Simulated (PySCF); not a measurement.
Gas-phase reaction: 2 AlCl2OH + H2O2 ⇌ Al2O + 4 HCl + 3 O

Energies from PySCF (xtb for GFN2), thermal terms from the rigid-rotor harmonic-oscillator model, ideal gas at 1 bar. † marks an energy on the PBE0/def2-TZVP geometry and frequencies; other levels use their own. CCSD(T) freezes the core. 6-31G* has spherical d functions here. Open shells (unrestricted): O (multiplicity 3); the rest are closed-shell singlets. GFN2 has no spin-polarisation term. Spin-orbit splitting is ignored; it lowers the true energy and changes the entropy of O. B3LYP is the form with VWN-RPA correlation. AlCl2OH: computed as isolated molecules; such fragments, hydroxides, amides, oligomers or adducts are transient or little studied in the gas. CCSD(T) isn't extrapolated to the basis-set limit. Warning, point group unlike the PBE0 one: AlCl2OH, H2O2 (GFN2-xTB).

```
level                ΔH°(298 K), kJ
-------------------  --------------
B3LYP/6-31G*                      …
B3LYP/def2-TZVP†               1742
CCSD(T)/def2-TZVPP†               …
GFN2-xTB                       3097
M06-2X/def2-TZVP†                 …
PBE0/def2-QZVP†                1793
PBE0/def2-SVP†                 1792
```

Problem. Fill in the missing entries.

Solution. 
- B3LYP/6-31G*, ΔH°(298 K), kJ: 1710
- CCSD(T)/def2-TZVPP†, ΔH°(298 K), kJ: 1734
- M06-2X/def2-TZVP†, ΔH°(298 K), kJ: 1817
